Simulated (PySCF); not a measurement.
SiH2I2, SMILES I[SiH2]I. The structure is a stationary point at PBE0-D3(BJ)/def2-SVP. The isomer is the one that the SMILES or the coordinates give; other isomers of the formula were not compared. The def2 effective core potentials stand for the cores of I; spin–orbit coupling is left out.

### Question
Give the equilibrium geometry at PBE0-D3(BJ)/def2-SVP (PySCF confirms it by a frequency run) as Cartesian coordinates in Å, and its point group. (Estimate from the structure and the level; the computed values follow.)

### Answer
point group C2v.
```xyz
5

Si     0.0000     0.0000     1.1740
I      2.0211     0.0000    -0.1929
I     -2.0211     0.0000    -0.1929
H      0.0000     1.2307     2.0074
H      0.0000    -1.2307     2.0074
```
